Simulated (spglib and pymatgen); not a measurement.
Nd$_{3}$SnN in Pm-3m

Space group Pm-3m (No. 221); a = b = c = 5.000 Å, α = β = γ = 90.00°

| atom | site | symmetry | x | y | z |
|---|---|---|---|---|---|
| Nd | 3c | 4/mm.m | 0.0000 | 0.5000 | 0.5000 |
| Sn | 1a | m-3m | 0.0000 | 0.0000 | 0.0000 |
| N | 1b | m-3m | 0.5000 | 0.5000 | 0.5000 |

What layers does a cut along (111) meet, and what is the surface unit cell?

Surface mesh 7.071 Å × 7.071 Å, angle 120.0°, area 43.30 Å². The stacking repeats (up to a lateral shift) every 2.887 Å. Layers (atoms within 0.1 Å grouped), per mesh:

```json
[
 {"layer": "1", "height (Å)": "0.00", "atoms": "N", "gap to next (Å)": "1.44"},
 {"layer": "2", "height (Å)": "1.44", "atoms": "Sn Nd3", "gap to next (Å)": "1.44"}
]
```

Structure: Materials Project mp-1094085, relaxed with DFT. By spglib and pymatgen, symprec 0.01 Å.
